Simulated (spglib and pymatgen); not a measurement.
Space group Pnma (No. 62); a = 6.6523 Å, b = 5.2687 Å, c = 10.0765 Å, α = β = γ = 90.00°

```json
[
 {"atom": "Sm", "site": "4c", "symmetry": ".m.", "x": "0.0283", "y": "0.2500", "z": "0.7138"},
 {"atom": "Sm", "site": "4c", "symmetry": ".m.", "x": "0.1857", "y": "0.2500", "z": "0.0526"},
 {"atom": "Re", "site": "4c", "symmetry": ".m.", "x": "0.2277", "y": "0.2500", "z": "0.3600"},
 {"atom": "C", "site": "4c", "symmetry": ".m.", "x": "0.4622", "y": "0.2500", "z": "0.2416"},
 {"atom": "C", "site": "4c", "symmetry": ".m.", "x": "0.1849", "y": "0.7500", "z": "0.0405"}
]
```

The cell is strained by -3 % along [110]; perpendicular directions and fractional coordinates are kept.

**Question.** What space group results, and how do the sites split?

**Answer.** Monoclinic, point group 2/m (order 4, from 8), Pearson symbol mP20. Geometry alone; nothing is said of energy. Sites in one of the equivalent settings:

Space group P2₁/c (No. 14); a = 5.208 Å, b = 10.077 Å, c = 6.530 Å, α = 90.00°, β = 91.70°, γ = 90.00°

```json
[
 {"atom": "Sm", "site": "4e", "symmetry": "1", "x": "0.2500", "y": "0.2862", "z": "0.0283"},
 {"atom": "Sm", "site": "4e", "symmetry": "1", "x": "0.2500", "y": "0.9474", "z": "0.1857"},
 {"atom": "Re", "site": "4e", "symmetry": "1", "x": "0.2500", "y": "0.6400", "z": "0.2277"},
 {"atom": "C", "site": "4e", "symmetry": "1", "x": "0.7500", "y": "0.2584", "z": "0.0378"},
 {"atom": "C", "site": "4e", "symmetry": "1", "x": "0.2500", "y": "0.4595", "z": "0.3151"}
]
```

The structure is the DFT-relaxed one (GGA, GGA+U or r2SCAN) of Materials Project entry mp-978850. Worked out with spglib and pymatgen to 0.01 Å.
